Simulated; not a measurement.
# Where F_i (7-fold void) puts its levels in the gap of KYBeF6 (P2_1/m)

Aim: at which Fermi levels does F_i (7-fold void) in KYBeF6 (P2_1/m) change its charge? The model is a cell of 36 host atoms with 1 F put in.

Program: an electronic-structure code. Level of theory: place-levels on PBEsol runs: charge-transition levels and formation energies with image-charge correction and potential alignment at the atomic sites; PAW set soft_1. Results are calculated unless marked as measured.

## Step 1: Starting point

The cell holds 37 atoms: 4 K, 4 Y, 4 Be and 25 F. Its edges and angles: a = 9.082 Å, b = 7.392 Å, c = 8.584 Å, α = 68.8°, β = 78.0°, γ = 61.8°. It derives from KYBeF6 (space group P2_1/m). Nearest the centre at fractional (0.473, 0.259, 0.277): F37 at 0.00 Å, F23 at 2.10 Å, F32 at 2.11 Å, F25 at 2.11 Å, Be11 at 2.11 Å, F18 at 2.19 Å, F15 at 2.19 Å, K3 at 2.36 Å.

Structure file:

```xyz
37
Lattice="-2.7217 5.7891 6.4473 3.6159 0.0000 6.4472 6.3376 5.7891 -0.0001" Properties=species:S:1:pos:R:3 pbc="T T T"
K    -0.1217    1.4473    1.3165
K     3.4942    7.2363    7.7638
K     3.7376    4.3418    5.1307
K     7.3536   10.1309   11.5780
Y     6.5630    7.2363    5.2898
Y     3.8413    7.2363   11.7371
Y     3.3906    4.3418    1.1574
Y     0.6689    4.3418    7.6047
Be    3.4083    1.4473    3.4621
Be    3.4083    7.2363    3.4621
Be    3.8236    4.3418    9.4324
Be    3.8236   10.1309    9.4324
F     3.7781    2.6959    2.6118
F     7.3940    8.4850    9.0590
F    -0.1622    3.0932    3.8355
F     3.4538    8.8822   10.2827
F     6.1755    5.5904    3.8354
F     3.4538    5.5904   10.2827
F     3.7781    5.9877    2.6118
F     1.0564    5.9877    9.0591
F     1.9148    1.4473    3.8043
F     5.5307    7.2363   10.2515
F     1.7011    4.3418    2.6430
F     5.3171   10.1309    9.0902
F     1.6872    2.8837    6.2204
F     1.6872    8.6728    6.2204
F     5.5446    2.9053    6.6741
F     5.5446    8.6944    6.6741
F     5.5446    5.7783    6.6741
F    -0.7930    5.7783    6.6742
F     8.0249    5.7999    6.2203
F     1.6872    5.7999    6.2204
F     4.2537    7.2363    4.7747
F     1.5320    7.2363   11.2221
F     5.6999    4.3418    1.6724
F     2.9782    4.3418    8.1197
F     1.4088    4.3418    4.7204
```

Known beforehand: the electronic dielectric constant, (2.20, 2.26, 2.20), and the static one, principal values (7.47, 8.84, 8.85), computed on the host (DFPT, PBEsol).

The cell's shortest repeat is 7.4 Å.

## Step 2: What was run first

Levels follow from differences of total energies between charge states, each relaxed by itself.

Random displacements of about 0.05 Å break the site symmetry at the start, so that the relaxation can reach a distorted minimum if there is one. Forces are taken at one point at (¼, ¼, ¼). The cell holds 1 electron more than the neutral one, with a uniform background that keeps it neutral on the whole.

The sampling was tested on the host first: at the k-points planned (1x1x1 shifted 0.25 0.25 0.25) its energy lies 0.001 eV an atom from the dense-mesh value, under the bound of 0.02 eV set for this test; that bounds the host's error, not the defect's.

One state's input; the others differ in charge, spin, start and seed, and in occupations where the table says so.

File qm1.relax/input.yaml:

```yaml
crystal:
  lattice:
    - [-2.72169322, 5.78907072, 6.44731557]
    - [3.61592694, 0.0, 6.44724055]
    - [6.33762016, 5.78907072, -7.502e-05]
  atoms:
    - { symbol: K, position: [0.19285469, 0.01134119, 0.05714531] }
    - { symbol: K, position: [0.69285469, 0.51134119, 0.55714531] }
    - { symbol: K, position: [0.30714531, 0.48865881, 0.44285469] }
    - { symbol: K, position: [0.80714531, 0.98865881, 0.94285469] }
    - { symbol: "Y", position: [0.34128135, 0.47919365, 0.90871865] }
    - { symbol: "Y", position: [0.84128135, 0.97919365, 0.40871865] }
    - { symbol: "Y", position: [0.15871865, 0.02080635, 0.59128135] }
    - { symbol: "Y", position: [0.65871865, 0.52080635, 0.09128135] }
    - { symbol: Be, position: [0.00929818, 0.52768997, 0.24070182] }
    - { symbol: Be, position: [0.50929818, 0.02768997, 0.74070182] }
    - { symbol: Be, position: [0.49070182, 0.97231003, 0.25929818] }
    - { symbol: Be, position: [0.99070182, 0.47231003, 0.75929818] }
    - { symbol: F, position: [0.0503429, 0.35476271, 0.41534602] }
    - { symbol: F, position: [0.5503429, 0.85476271, 0.91534602] }
    - { symbol: F, position: [0.4496571, 0.14523729, 0.08465398] }
    - { symbol: F, position: [0.9496571, 0.64523729, 0.58465398] }
    - { symbol: F, position: [0.16534602, 0.42954837, 0.8003429] }
    - { symbol: F, position: [0.66534602, 0.92954837, 0.3003429] }
    - { symbol: F, position: [0.33465398, 0.07045163, 0.6996571] }
    - { symbol: F, position: [0.83465398, 0.57045163, 0.1996571] }
    - { symbol: F, position: [0.14226381, 0.44779831, 0.10773619] }
    - { symbol: F, position: [0.64226381, 0.94779831, 0.60773619] }
    - { symbol: F, position: [0.35773619, 0.05220169, 0.39226381] }
    - { symbol: F, position: [0.85773619, 0.55220169, 0.89226381] }
    - { symbol: F, position: [0.39119025, 0.57361574, 0.10694632] }
    - { symbol: F, position: [0.89119025, 0.07361574, 0.60694632] }
    - { symbol: F, position: [0.10880975, 0.92638426, 0.39305368] }
    - { symbol: F, position: [0.60880975, 0.42638426, 0.89305368] }
    - { symbol: F, position: [0.35694632, 0.67824769, 0.64119025] }
    - { symbol: F, position: [0.85694632, 0.17824769, 0.14119025] }
    - { symbol: F, position: [0.14305368, 0.82175231, 0.85880975] }
    - { symbol: F, position: [0.64305368, 0.32175231, 0.35880975] }
    - { symbol: F, position: [0.50068094, 0.23990916, 0.74931906] }
    - { symbol: F, position: [1.00068094, 0.73990916, 0.24931906] }
    - { symbol: F, position: [-0.00068094, 0.26009084, 0.75068094] }
    - { symbol: F, position: [0.49931906, 0.76009084, 0.25068094] }
  supercell: [1, 1, 1]
  defects:
    - { interstitial: { symbol: F, position: [0.472721, 0.259433, 0.277279] } }
total_charge: -1
basis:
  ecutwfc: 420
  xc_grid: 2
hamiltonian:
  xc: pbesol
  pseudopotentials: { kind: paw, paw: { folder: soft_1 }, xc_functional: pbe }
kpoints:
  mp_grid: { grid: [1, 1, 1], shift: [0.25, 0.25, 0.25] }
scf:
  occupations: { method: fixed }
  max_iter: 100
output:
  forces: true
  charged_corrections:
    epsilon: [2.2, 2.26, 2.2]
    static_epsilon: [[7.71, 0.0, 0.52], [0.0, 8.84, 0.0], [0.52, 0.0, 8.61]]
relax:
  f_tol: 0.02
  max_steps: 80
  random_displacement: { amplitude: 0.05, seed: 2133 }
checkpoint:
  write: "../qm1.relax.run"
  compress: false
  write_wavefunctions: true
  write_every: 100000
```

Started as:

```console
dft run input.yaml --threads 8 --pin off --max-ram 15073MiB --backend cpu --events-out ev --progress --plain --runs-dir out
```

The relaxed structure is kept and the sampling changed to a 2×2×2 shifted mesh.

The run of this state that the levels use, under PBEsol:

File qm1.point/input.yaml:

```yaml
crystal:
  checkpoint: "../qm1.relax.run"
  host: checkpoint
total_charge: -1
basis:
  ecutwfc: 420
  xc_grid: 2
hamiltonian:
  xc: pbesol
  pseudopotentials: { kind: paw, paw: { folder: soft_1 }, xc_functional: pbe }
kpoints:
  mp_grid: { grid: [2, 2, 2], shift: [0.5, 0.5, 0.5] }
scf:
  occupations: { method: fermi_dirac, width: 0.01 }
  max_iter: 100
output:
  forces: true
  eigenvalues: true
  charged_corrections:
    epsilon: [2.2, 2.26, 2.2]
    static_epsilon: [[7.71, 0.0, 0.52], [0.0, 8.84, 0.0], [0.52, 0.0, 8.61]]
    defect_position: [0.472721, 0.259433, 0.277279]
  eigenstates: { localisation: true }
  populations: true
  band_densities: [{ bands: [v1, v1] }, { bands: [c1, c1] }]
  write_density: true
  write_potential: true
  volumetric_format: npy
checkpoint:
  read: "../qm1.relax.run"
  write: "../qm1.point.run"
  compress: false
  write_wavefunctions: false
  write_every: 100000
```

Relaxations under PBEsol at one point at (¼, ¼, ¼); times on 8 threads of Arm Neoverse N1, shared host:

```csv
charge,moment (μB),occupations,outcome,steps,largest displacement against the far atoms (Å),time
−1,0,fixed,converged,12,1.22,37 s
0,1,fixed,converged,21,1.17,2.3 min
+1,0,fixed,not converged,2,-,36 s
+1,0,fermi-dirac,converged,22,0.64,1.7 min
+1,2,fixed,converged,12,0.60,99 s
```

Single points under PBEsol at a 2×2×2 shifted mesh; times on 8 threads of Arm Neoverse N1, shared host:

```csv
charge,moment (μB),occupations,outcome,time
−1,0,fermi-dirac,converged,16 s
0,1,fermi-dirac,converged,36 s
+1,0,fermi-dirac,converged,17 s
+1,2,fermi-dirac,converged,46 s
```

Distances (Å) from F37 to the nearest atoms after relaxation with PBEsol:

| charge | moment (μB) | 1. | 2. | 3. | 4. | 5. | 6. |
| --- | --- | --- | --- | --- | --- | --- | --- |
| −1 | 0 | Y 2.23 | Y 2.34 | F 2.37 | F 2.51 | F 2.56 | F 2.60 |
| 0 | 1 | F 1.93 | Y 2.38 | Y 2.45 | F 2.54 | K 2.59 | F 2.59 |
| +1 | 0 | F 1.69 | F 1.75 | Be 2.40 | F 2.49 | F 2.54 | F 2.56 |
| +1 | 2 | F 2.02 | F 2.05 | F 2.36 | F 2.37 | Y 2.46 | Be 2.53 |

## Step 3: Placing the levels, PBEsol, a 2×2×2 shifted mesh

A charged cell interacts with its images and the background, and its potential has another zero than the host's. place-levels removes the first by a point-charge model, screened by the static dielectric constant since the ions have relaxed around the charge, and the second by comparing potentials at atoms far from the defect.

The host is a run of the defect-free crystal in the same cutoffs, grids and k-points, so that basis and sampling errors cancel in part in the differences. Its band edges come from a run of the primitive cell that searches the zone for them. Chemical potentials are energies per atom of F (F2 molecule), run with the same functional and cutoff.

File levels.point.yaml:

```yaml
host:
  run: host.point.run
  levels_from: { run: edges.point.run }
states: [qm1.point.run, q0_M1.point.run, qp1.point.run, qp1_M2.point.run]
geometry_from:
  qm1.point.run: qm1.relax.run
  q0_M1.point.run: q0_M1.relax.run
  qp1.point.run: qp1.relax_smeared.run
  qp1_M2.point.run: qp1_M2.relax.run
  host.point.run: host.relax.run
chemical_potentials:
  F:
    energy: -797.650638
    dataset: "<sha256 of the dataset>"
epsilon: [2.2, 2.26, 2.2]
static_epsilon:
  - [7.71, 0.0, 0.52]
  - [0.0, 8.84, 0.0]
  - [0.52, 0.0, 8.61]
vertical:
  - { from: qm1.point.run, to: qm1.point_neutral.run }
  - { from: qp1.point.run, to: qp1.point_neutral.run }
  - { from: qp1_M2.point.run, to: qp1_M2.point_neutral.run }
```

Started as:

```console
dft place-levels levels.point.yaml -- --threads 8 --pin off --max-ram 15073MiB
```

Numbers of over 12 decimals in the logs are rounded to 6 here.

What it wrote:

```text
[... repeated set-up lines and file paths are left out, and long positions are rounded to six places ...]
(+1/0) 0.153 eV beneath the valence edge (-0.257 eV without the band-filling correction), in the valence band
(0/-1) 0.880 eV above the valence edge, 6.601 eV under the conduction edge
formation energy of charge +1: +0.867 eV with the Fermi level at the valence edge
formation energy of charge 0: +0.714 eV with the Fermi level at the valence edge
formation energy of charge -1: +1.594 eV with the Fermi level at the valence edge
vertical -1 to 0: no energy, since no alignment is typed
  the change from vertical[0].from (qm1.point.run) to vertical[0].to (qm1.point_neutral.run): by its potential at epsilon [2.2, 2.26, 2.2] it stands at 0.709 0.358 0.275, with an rms radius of about 3.4 Å (2.0 1.7 2.1 Å across the planes of the cell's [...]
vertical +1 to 0: no energy, since no alignment is typed
  the change from vertical[1].from (qp1.point.run) to vertical[1].to (qp1.point_neutral.run): by its potential at epsilon [2.2, 2.26, 2.2] it stands at 0.510 0.354 0.198, with an rms radius of about 2.3 Å (0.9 2.1 0.2 Å across the planes of the cell's [...]
vertical +1 to 0: no energy, since no alignment is typed
  the change from vertical[2].from (qp1_M2.point.run) to vertical[2].to (qp1_M2.point_neutral.run): by its potential at epsilon [2.2, 2.26, 2.2] it stands at 0.535 0.318 0.222, with an rms radius of about 2.6 Å (1.4 1.7 1.4 Å across the planes of the cell's [...]
  edges by pbesol of host.levels_from (edges.point.run), its mesh sampled to repeats of 27.99 Å (the valence edge +0.030 eV and the conduction edge -0.353 eV from those of the host's own run), gap 7.481 eV; the host is sampled to repeats of 17.17 Å
  the defect's cells are sampled to repeats of 17.17 Å, like sampling
  charge +1: -41678.3323 eV with its correction of +0.385 eV, at epsilon [[7.71, 0, 0.52], [0, 8.84, 0], [0.52, 0, 8.61]], aligned at sites: +0.0713 eV, mean over 19 atomic sites at or beyond 3.70 Å from the defect at [0.4727, 0.2594, 0.2773], with -0.007428 [...]
  charge 0: +0.000 eV for its dipole among its images, +0.000 omitted
  charge -1: -41673.3246 eV with its correction of +0.008 eV, at epsilon [[7.71, 0, 0.52], [0, 8.84, 0], [0.52, 0, 8.61]], aligned at sites: +0.3054 eV, mean over 19 atomic sites at or beyond 3.70 Å from the defect at [0.4727, 0.2594, 0.2773], with +0.022891 [...]
  charge +1: states[2] (qp1.point.run) stands 0.075 eV higher, with a moment of 0.00 μB against 2.00
  of states[3] (qp1_M2.point.run): it parts from the run at its places by a charge that spreads by about 1.7 Å along one vector (1.1 Å or more is wide), by its potential at epsilon [2.2, 2.26, 2.2], taken for that of held ions (one typed too small widens it), [...]
  of states[1] (q0_M1.point.run): its alignment with the host at atomic sites is doubtful: a part of the defect, F at [0.3698, 0.7037, 0.0199], stands 3.04 Å off the defect's place or the host's site by it, at or past 2.20 Å (0.6 of the 3.70 Å from which on [...]
  of states[0] (qm1.point.run): it parts from the run at its places by a charge that spreads by about 1.7 Å along one vector (1.1 Å or more is wide), by its potential at epsilon [2.2, 2.26, 2.2], taken for that of held ions (one typed too small widens it), [...]
  of states[2] (qp1.point.run): it parts from the run at its places by a charge that spreads by about 2.1 Å along one vector (1.1 Å or more is wide), by its potential at epsilon [2.2, 2.26, 2.2], taken for that of held ions (one typed too small widens it), [...]
  of vertical[0].from (qm1.point.run): it parts from the run at its places by a charge that spreads by about 1.7 Å along one vector (1.1 Å or more is wide), by its potential at epsilon [2.2, 2.26, 2.2], taken for that of held ions (one typed too small widens [...]
  vertical[0].to (qm1.point_neutral.run): levels filled in part (TS 0.008 eV): its energy is of no whole electron's
  of vertical[1].from (qp1.point.run): it parts from the run at its places by a charge that spreads by about 2.1 Å along one vector (1.1 Å or more is wide), by its potential at epsilon [2.2, 2.26, 2.2], taken for that of held ions (one typed too small widens [...]
  of vertical[2].from (qp1_M2.point.run): its displacements don't fall off away from the defect: farther atoms stand 0.039 Å off the host's places. [...]
  of vertical[2].to (qp1_M2.point_neutral.run): its displacements don't fall off away from the defect: farther atoms stand 0.039 Å off the host's places. [...]
```

It took 0.59 s on 8 threads of Arm Neoverse N1, shared host.

Under PBEsol the gap is 7.48 eV, (+1/0) -0.15 (outside the gap) (with band filling), (0/−1) 0.88 eV.

Levels between the charges placed, in eV above the valence top:

```
        gap (eV)  (+1/0)  (0/−1)
PBEsol      7.48   -0.15    0.88
```

Corrections by state:

```
charge  moment (μB)  image terms and alignment (eV)  band filling (eV)                               ε used  over the lowest of its charge, as the program ranks them, band filling apart (eV)
    +1          2.0                           0.385             -0.104  principal values (7.47, 8.84, 8.85)                                                                              0.000
     0          1.0                           0.000                  -                                    -                                                                              0.000
    −1          0.0                           0.008                  -  principal values (7.47, 8.84, 8.85)                                                                              0.000
    +1          0.0                           0.469                  -  principal values (7.47, 8.84, 8.85)                                                                              0.075
```

The charged structures listed were also run neutral, and place-levels reads from each pair, by the potential or the spins, how wide the charge is by which they differ; that can be the carrier of either run.

| charge | rms radius (Å) | spread where it is widest against the cell (Å) | wide from (Å) | reading |
| --- | --- | --- | --- | --- |
| +1 | 2.6 | 1.68 | 1.07 | wide |
| −1 | 3.4 | 1.75 | 1.07 | wide |

The neutral runs of these pairs need not share the spin of the lowest neutral state, and very wide values only mean spread over the cell.

From the program's caveats on the states, each cut to its opening words:

- charge +1 (2 μB), −1: it parts from the run at its places by a charge that spreads by about 1.7 Å along one vector (1.1 Å or more is wide), by its potential at epsilon [2.2, 2.26, [...]
- charge +1 (2 μB): a band-filling correction moves a carrier to the host's band edge, which changes its energy by -0.104 eV
- charge +1 (2 μB): the far atoms show a dipole or second moment of the defect's charge, for which the correction takes or leaves out 0.537 eV: further moments aren't read, and [...]
- charge +1 (2 μB): its displacements don't fall off away from the defect: farther atoms stand 0.039 Å off the host's places
- charge 0 (1 μB): its alignment with the host at atomic sites is doubtful: a part of the defect, F at [0.3698, 0.7037, 0.0199], stands 3.04 Å off the defect's place or the [...]
- charge 0 (1 μB): its alignment with the host at atomic sites is doubtful: the mean over the far sites moves by +0.1446 eV from their farther parts to their nearer, more than [...]
- charge −1: its alignment with the host at atomic sites is doubtful: a part of the defect, F at [0.7606, 0.3398, 0.3699], stands 3.24 Å off the defect's place or the [...]
- charge −1: its alignment with the host at atomic sites is doubtful: the mean over the far sites moves by +0.1298 eV from their farther parts to their nearer, more than [...]
- charge −1: the far atoms show a dipole or second moment of the defect's charge, for which the correction takes or leaves out 0.333 eV: further moments aren't read, and [...]
- charge +1: it parts from the run at its places by a charge that spreads by about 2.1 Å along one vector (1.1 Å or more is wide), by its potential at epsilon [2.2, 2.26, [...]
- charge +1: its alignment with the host at atomic sites is doubtful: the mean over the far sites moves by +0.0612 eV from their farther parts to their nearer, more than [...]

Chemical potentials of the elements' reference phases, run alike. Formation energies (elemental references), with the Fermi level at the valence top and at the conduction bottom (gap 7.48 eV):

```csv
charge,at valence top (eV),at conduction bottom (eV),correction included (eV)
+1,0.87,8.35,0.28
0,0.71,0.71,0.00
−1,1.59,-5.89,0.01
```

Fermi level (eV), lowest formation energy (eV) and a bar from the least value:
```
     0.00       0.71 ##############################
     0.68       0.71 ##############################
     1.36       0.24 ############################
     2.04      -0.44 #########################
     2.72      -1.12 ######################
     3.40      -1.80 ###################
     4.08      -2.49 ###############
     4.76      -3.17 ############
     5.44      -3.85 #########
     6.12      -4.53 ######
     6.80      -5.21 ###
     7.48      -5.89
```

## Step 4: place-levels, PBEsol, k-mesh 1x1x1 Gamma

The energy is taken again at the zone centre alone, on the same structure.

File qm1.s0/input.yaml:

```yaml
crystal:
  checkpoint: "../qm1.relax.run"
  host: checkpoint
total_charge: -1
basis:
  ecutwfc: 420
  xc_grid: 2
hamiltonian:
  xc: pbesol
  pseudopotentials: { kind: paw, paw: { folder: soft_1 }, xc_functional: pbe }
kpoints:
  mp_grid: { grid: [1, 1, 1] }
scf:
  occupations: { method: fermi_dirac, width: 0.01 }
  max_iter: 100
output:
  forces: true
  eigenvalues: true
  charged_corrections:
    epsilon: [2.2, 2.26, 2.2]
    static_epsilon: [[7.71, 0.0, 0.52], [0.0, 8.84, 0.0], [0.52, 0.0, 8.61]]
    defect_position: [0.472721, 0.259433, 0.277279]
checkpoint:
  read: "../qm1.relax.run"
  write: "../qm1.s0.run"
  compress: false
  write_wavefunctions: false
  write_every: 100000
```

The job ended after 3.1 s (8 threads; peak memory 0.62 GiB).

File levels.s0.yaml:

```yaml
host:
  run: host.s0.run
  levels_from: { run: edges.s0.run }
states: [qm1.s0.run, q0_M1.s0.run, qp1.s0.run, qp1_M2.s0.run]
geometry_from:
  qm1.s0.run: qm1.relax.run
  q0_M1.s0.run: q0_M1.relax.run
  qp1.s0.run: qp1.relax_smeared.run
  qp1_M2.s0.run: qp1_M2.relax.run
  host.s0.run: host.relax.run
chemical_potentials:
  F:
    energy: -797.650638
    dataset: "<sha256 of the dataset>"
```

Started as:

```console
dft place-levels levels.s0.yaml -- --threads 8 --pin off --max-ram 15073MiB
```

What it wrote:

```text
(+1/0) 0.302 eV beneath the valence edge, in the valence band
(0/-1) 0.886 eV above the valence edge, 6.595 eV under the conduction edge
formation energy of charge +1: +1.001 eV with the Fermi level at the valence edge
formation energy of charge 0: +0.699 eV with the Fermi level at the valence edge
formation energy of charge -1: +1.585 eV with the Fermi level at the valence edge
  edges by pbesol of host.levels_from (edges.s0.run), its mesh sampled to repeats of 27.99 Å (the valence edge +0.114 eV and the conduction edge -0.003 eV from those of the host's own run), gap 7.481 eV; the host is sampled to repeats of 7.39 Å
[... the lines on each state left out ...]
```

Elapsed: 0.33 s, on 8 threads.

Under PBEsol the gap is 7.48 eV, (+1/0) -0.30 (outside the gap), (0/−1) 0.89 eV; the stage before (PBEsol, at other k-points) gave a gap of 7.48 eV and levels within 0.15 eV of these.

(Continued in part 2 of 2.)

[Logs are printed without paths, hosts, clocks, repeated set-up lines and the standing remarks that a program may print on its own settings, such as how far it seeks lower states.]

[Hosts, paths, dates, database ids (printed as entryN), source tags and the programs' standing remarks are cut or masked in the printed files.]

[Where a table of states has a column of steps, it counts the stored structures, which are thinned; the runs took as many ionic steps or more.]

[A defect's name tells the site on which it was built; relaxed atoms can leave that site.]

[For some hosts the program warned that the k-mesh of the response run may be too coarse for force constants and the static dielectric constant; such warnings are not shown here.]
